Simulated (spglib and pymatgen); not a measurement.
# Cs$_{3}$Sc$_{2}$I$_{9}$ in P6₃/mmc

```cif
data_Cs6I18Sc4
_chemical_formula_sum 'Cs6 Sc4 I18'
_space_group_name_H-M_alt 'P63/mmc'
_space_group_IT_number 194
_space_group_name_Hall '-P 6c 2c'
_cell_length_a 8.50659
_cell_length_b 8.50659
_cell_length_c 21.37010
_cell_angle_alpha 90.000
_cell_angle_beta 90.000
_cell_angle_gamma 120.000
loop_
_atom_site_label
_atom_site_type_symbol
_atom_site_symmetry_multiplicity
_atom_site_Wyckoff_symbol
_atom_site_fract_x
_atom_site_fract_y
_atom_site_fract_z
_atom_site_occupancy
Cs1 Cs 4 f 0.33333 0.66667 0.06954 1
Cs2 Cs 2 b 0.00000 0.00000 0.25000 1
Sc1 Sc 4 f 0.66667 0.33333 0.15859 1
I1 I 12 k 0.34058 0.17029 0.08961 1
I2 I 6 h 0.51040 0.02080 0.25000 1
```

Task: Describe the stacking of atomic layers parallel to (001) and the surface mesh of an ideal cut.

Result: Surface mesh 8.507 Å × 8.507 Å, angle 120.0°, area 62.67 Å². The stacking repeats (up to a lateral shift) every 21.370 Å. Layers (atoms within 0.1 Å grouped), per mesh:

```tsv
layer	height (Å)	atoms	formal charge	gap to next (Å)
1	0.00	Cs	+1	0.43
2	0.43	I3	-3	1.47
3	1.90	Sc	+3	1.95
4	3.86	Cs I3	-2	1.95
5	5.81	Sc	+3	1.47
6	7.28	I3	-3	0.43
7	7.71	Cs	+1	2.97
8	10.69	Cs	+1	0.43
9	11.11	I3	-3	1.47
10	12.59	Sc	+3	1.95
11	14.54	Cs I3	-2	1.95
12	16.49	Sc	+3	1.47
13	17.97	I3	-3	0.43
14	18.40	Cs	+1	2.97
```

With formal charges Cs +1, Sc +3, I -1: the layers are charged, but a repeat unit that starts at layer 1 has no dipole, Tasker type II (non-polar for that cut).

The structure is the DFT-relaxed one (GGA, GGA+U or r2SCAN) of Materials Project entry mp-1213817. Analysis: spglib and pymatgen, 0.01 Å.
